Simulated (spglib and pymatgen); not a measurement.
## EuZnGe: a form to analyse

```
EuZnGe
1.0
    4.50269     0.00000     0.00000
   -2.25135     3.89944     0.00000
    0.00000     0.00000     7.67962
Eu Zn Ge
2 2 2
Direct
  0.00000   0.00000   0.00270
  0.00000   0.00000   0.50270
  0.66667   0.33333   0.77748
  0.33333   0.66667   0.27748
  0.66667   0.33333   0.21983
  0.33333   0.66667   0.71983
```

**Question.** Compute the reciprocal basis b1, b2, b3 (a_i·b_j = 2π δ_ij).

**Answer.** rows in 1/Å:
```
1.3954  0.8057  0.0000
0.0000  1.6113  0.0000
0.0000  0.0000  0.8182
```

Zone volume 1.840 Å⁻³.

**Question.** How many irreducible k-points remain of a Γ-centred 6×6×4 mesh, with time reversal?

**Answer.** 21 of 144.

Coordinates from mp-1077099 of the Materials Project (computed, not measured). Analysis: spglib and pymatgen, 0.01 Å.
